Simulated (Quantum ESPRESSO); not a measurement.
Cs$_{3}$AsI$_{6}$, space group Fm-3m (No. 225):

```
CELL_PARAMETERS angstrom
      0.00000     6.49659     6.49659
      6.49659     0.00000     6.49659
      6.49659     6.49659     0.00000
ATOMIC_POSITIONS crystal
  Cs 0.75000 0.75000 0.75000
  Cs 0.25000 0.25000 0.25000
  Cs 0.50000 0.50000 0.50000
  As 0.00000 0.00000 0.00000
  I  0.77827 0.22173 0.22173
  I  0.22173 0.77827 0.77827
  I  0.22173 0.77827 0.22173
  I  0.77827 0.22173 0.77827
  I  0.22173 0.22173 0.77827
  I  0.77827 0.77827 0.22173
```
The cell comes from the Materials Project (a computed structure). It is Cs3AsI6 in Fm-3m; whether this form has been observed was not checked. Stability against distortions was not tested.

| site | Wyckoff letter | site symmetry |
|---|---|---|
| Cs1 | c | -43m |
| Cs2 | b | m-3m |
| As | a | m-3m |
| I | e | 4mm |

Cores are frozen. I had no test against all-electron runs. Spin–orbit coupling is left out, a limit on I.

Question: Where does symmetry force the field gradient to vanish or to be axial, and what does PBE PAW (JTH datasets; density from pw.x of a modified build of Quantum ESPRESSO, gradients reconstructed from it by a script) give?

Answer: 
| site | by symmetry | Vzz (a.u.) | η_Q |
|---|---|---|---|
| Cs1 | vanishes (cubic site) | 0 | – |
| Cs2 | vanishes (cubic site) | 0 | – |
| As | vanishes (cubic site) | 0 | – |
| I | axial, η = 0 (an axis of order 3 or more) | 4.719 | 0.00 |
